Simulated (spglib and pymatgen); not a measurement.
HoCoGe2 in Cmcm

Space group Cmcm (No. 63); a = 4.099 Å, b = 16.480 Å, c = 4.091 Å, α = β = γ = 90.00°

| atom | site | symmetry | x | y | z |
|---|---|---|---|---|---|
| Ho | 4c | m2m | 0.0000 | 0.1103 | 0.7500 |
| Co | 4c | m2m | 0.0000 | 0.6803 | 0.2500 |
| Ge | 4c | m2m | 0.0000 | 0.5449 | 0.2500 |
| Ge | 4c | m2m | 0.0000 | 0.2507 | 0.2500 |

What layers does a cut along (011) meet, and what is the surface unit cell?

Surface mesh 4.099 Å × 16.980 Å, angle 90.0°, area 69.61 Å². The stacking repeats (up to a lateral shift) every 1.985 Å. Layers (atoms within 0.1 Å grouped), per mesh:

| layer | height (Å) | atoms | gap to next (Å) |
|---|---|---|---|
| 1 | 0.00 | Ge | 0.26 |
| 2 | 0.26 | Ho | 0.28 |
| 3 | 0.54 | Co | 0.28 |
| 4 | 0.81 | Ge2 | 0.28 |
| 5 | 1.09 | Co | 0.28 |
| 6 | 1.37 | Ho | 0.26 |
| 7 | 1.63 | Ge | 0.36 |

Coordinates from mp-1078737 of the Materials Project (computed, not measured). Worked out with spglib and pymatgen to 0.01 Å.
